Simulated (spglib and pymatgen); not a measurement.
Film: Gd2Ni2Sn, Immm (No. 71), a = 4.2339 Å, b = 5.6190 Å, c = 8.5084 Å, α = β = γ = 90.00°.

Substrate: GaAs, F-43m (No. 216), a = b = c = 5.7502 Å, α = β = γ = 90.00°; face (111).

Q: How well do low-index faces of Gd2Ni2Sn match GaAs (111)? Give a small common cell within about 3 % in length and 1 % in angle.

A: This is not unique; one that fits is lattice matching after Zur and McGill, cells up to 250 Å², about 3 % in length and 1 % in angle, strain as put on the film; geometry alone, chemistry at the interface ignored.

| film face | film meshes | substrate meshes | area (Å²) | side 1 (Å) | side 2 (Å) | angle (°) | strain 1 (%) | strain 2 (%) |
|---|---|---|---|---|---|---|---|---|
| (100) | none | – | – | – | – | – | – | – |
| (010) | none | – | – | – | – | – | – | – |
| (001) | none | – | – | – | – | – | – | – |
| (110) | 6 | 12 | 171.8 | 10.76 | 16.26 | 79.1 | -2.6 | -1.8 |

GaAs: Structure: Materials Project mp-2534, relaxed with DFT.

The structure is the DFT-relaxed one (GGA, GGA+U or r2SCAN) of Materials Project entry mp-1206945. Worked out with spglib and pymatgen to 0.01 Å.
